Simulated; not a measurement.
# Functionals side by side, with their cost (level): Pb₂Se₂BrGaO₆F₂ (P1, 28 atoms in the cell)

Cell: a = 8.3926 Å, b = 5.4095 Å, c = 10.6751 Å, α = 90.00°, β = 111.05°, γ = 90.00°.

Program: an electronic-structure code, default PAW files made with PBE; each row names its functional.

Base settings: basis.ecutwfc = 420 eV; kpoints.mp_grid.grid = 2 3 2; hamiltonian.xc = pbesol; hamiltonian.pseudopotentials = {kind: paw} (the program's default PAW files); scf.occupations.method = methfessel_paxton; scf.occupations.width = 0.05 eV.

Differences are taken from r2SCAN (basis.ecutwfc: 420 eV → 500 eV), a reference of convenience: it is no measurement, and no ranking of the functionals follows. Where a row names another cutoff or potentials, its difference holds that change too.

Core times come from one kind of shared machine and are given to one figure; runs under 30 s give none.

The starting cell comes from a database of published, mostly measured structures (it also holds non-ambient and calculated ones), without a prior relaxation at this level. Its atoms were displaced at random from the sites of space group no. 4. Spin-orbit coupling is off. In the base run, with a pressure of about 5 GPa the cell is away from its equilibrium volume at this level. In the base run, forces exceed 1 eV/Å. The program's pressure includes its estimate of the finite-basis (Pulay) stress.

| level | gap on the mesh less reference (eV) | pressure less reference (GPa) | largest difference in the force on any atom (eV/Å) | core time / reference (rough) |
|---|---|---|---|---|
| LDA (PW92) | -0.598 | -3.47 | 0.321 | 0.4 |
| RPBE | -0.326 | 7.55 | 0.974 | 0.6 |
| revPBE | -0.353 | 6.71 | 0.926 | 0.6 |
| BLYP | -0.388 | 7.59 | 1.188 | 0.4 |
| PBEsol | -0.538 | 0.19 | 0.453 | 0.4 |
| r2SCAN (basis.ecutwfc: 420 eV → 500 eV) | 0.000 | 0.00 | 0.000 | 1 |

Keys are those of the program.
